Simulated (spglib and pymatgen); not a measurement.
## PrCoSb$_{2}$ structure problem

This cell was written in a non-standard basis with a shifted origin.

```cif
data_Co2Pr2Sb4
_chemical_formula_sum 'Co2 Pr2 Sb4'
_space_group_name_H-M_alt 'P 1'
_space_group_IT_number 1
_cell_length_a 10.86800
_cell_length_b 6.20106
_cell_length_c 4.38481
_cell_angle_alpha 135.000
_cell_angle_beta 113.795
_cell_angle_gamma 73.424
loop_
_space_group_symop_operation_xyz
  'x, y, z'
loop_
_atom_site_label
_atom_site_type_symbol
_atom_site_fract_x
_atom_site_fract_y
_atom_site_fract_z
_atom_site_occupancy
Co1 Co 0.80445 0.39272 0.22346 1
Co2 Co 0.80445 0.89272 0.22346 1
Pr1 Pr 0.56178 0.89272 0.48079 1
Pr2 Pr 0.04712 0.39272 0.96613 1
Sb1 Sb 0.67538 0.39272 0.59439 1
Sb2 Sb 0.30445 0.89272 0.72346 1
Sb3 Sb 0.93352 0.89272 0.85253 1
Sb4 Sb 0.30445 0.39272 0.72346 1
```

Question: Reduce this cell to its standard setting and name the space group.

Answer: Tetragonal, point group 4/mmm, Pearson symbol tP8; the primitive cell holds 8 atoms. Sites, in one of the equivalent choices of origin:

Space group P4/nmm, origin choice 1 (No. 129); a = b = 4.385 Å, c = 9.944 Å, α = β = γ = 90.00°

```
atom  site  symmetry       x       y       z
----  ----  --------  ------  ------  ------
Pr      2c       4mm  0.5000  0.0000  0.2573
Co      2b      -4m2  0.5000  0.5000  0.5000
Sb      2a      -4m2  0.0000  0.0000  0.0000
Sb      2c       4mm  0.0000  0.5000  0.3709
```

Structure: Materials Project mp-1078839, relaxed with DFT. Analysis: spglib and pymatgen, 0.01 Å.
